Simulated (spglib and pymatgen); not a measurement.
SrLiAlF$_{6}$ in P2₁/c

Space group P2₁/c (No. 14); a = 5.1572 Å, b = 10.2671 Å, c = 8.5067 Å, α = γ = 90.00°, β = 91.06°

```json
[
 {"atom": "Li", "site": "4e", "symmetry": "1", "x": "0.7446", "y": "0.4314", "z": "0.1678"},
 {"atom": "Sr", "site": "4e", "symmetry": "1", "x": "0.3304", "y": "0.3144", "z": "0.4746"},
 {"atom": "Al", "site": "4e", "symmetry": "1", "x": "0.2256", "y": "0.5970", "z": "0.2392"},
 {"atom": "F", "site": "4e", "symmetry": "1", "x": "0.0825", "y": "0.1540", "z": "0.3331"},
 {"atom": "F", "site": "4e", "symmetry": "1", "x": "0.4753", "y": "0.0175", "z": "0.1761"},
 {"atom": "F", "site": "4e", "symmetry": "1", "x": "0.1054", "y": "0.4290", "z": "0.2238"},
 {"atom": "F", "site": "4e", "symmetry": "1", "x": "0.3591", "y": "0.6018", "z": "0.0449"},
 {"atom": "F", "site": "4e", "symmetry": "1", "x": "0.8803", "y": "0.1171", "z": "0.0595"},
 {"atom": "F", "site": "4e", "symmetry": "1", "x": "0.6059", "y": "0.2575", "z": "0.2323"}
]
```

### Question
Do the factor-group analysis of the Γ-point phonons.

### Answer
Point group 2/m, 36 atoms in the primitive cell, 108 modes. Γ = 27Ag + 27Bg + 27Au + 27Bu. Acoustic: Au + 2Bu. IR active: 26Au + 25Bu. Raman active: 27Ag + 27Bg. Silent: none. (Labels as in phonopy's character tables, standard setting.)

The structure is the DFT-relaxed one (GGA, GGA+U or r2SCAN) of Materials Project entry mp-555591. Worked out with spglib and pymatgen to 0.01 Å.
